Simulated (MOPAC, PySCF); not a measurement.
C2H9NSn, SMILES `C[N](C)[SnH3]`, neutral singlet in the gas phase. 

Cartesian coordinates (Å):
SMILES: C[N](C)[SnH3]
```xyz
13

C     -0.4239     1.2885     0.6992
N     -0.2339    -0.0863     0.2894
C     -1.2966    -0.5792    -0.5600
Sn     1.6876    -0.7336    -0.0805
H      0.3738     1.6074     1.3900
H     -0.4489     2.0159    -0.1441
H     -1.3848     1.3985     1.2401
H     -1.4044    -0.0272    -1.5217
H     -2.2717    -0.5005    -0.0395
H     -1.1451    -1.6437    -0.8027
H      2.6095    -0.2400     1.2815
H      1.5777    -2.4412    -0.2246
H      2.3607    -0.0586    -1.5271
```
Charge 0, spin multiplicity 1.

All levels are single points at this geometry (B3LYP-D3(BJ)/def2-SVP); Pople sets use spherical d functions. Orbital energies aren't observables, and empty levels follow the basis.

B3LYP/LANL2DZ in PySCF gives HOMO (eV) = -5.36.

Question: Estimate the HOMO (eV) from each of these levels: B3LYP-D3(BJ)/def2-TZVP in PySCF; BP86/6-31G* (LANL2DZ on Sn) in PySCF; PBE/6-31G* (LANL2DZ on Sn) in PySCF; SVWN5/6-31G* (LANL2DZ on Sn) in PySCF; PM7 in MOPAC.

Answer: 
```tsv
level	HOMO (eV)
B3LYP-D3(BJ)/def2-TZVP in PySCF	-5.79
BP86/6-31G* (LANL2DZ on Sn) in PySCF	-4.51
PBE/6-31G* (LANL2DZ on Sn) in PySCF	-4.39
SVWN5/6-31G* (LANL2DZ on Sn) in PySCF	-4.44
PM7 in MOPAC	-7.52
```
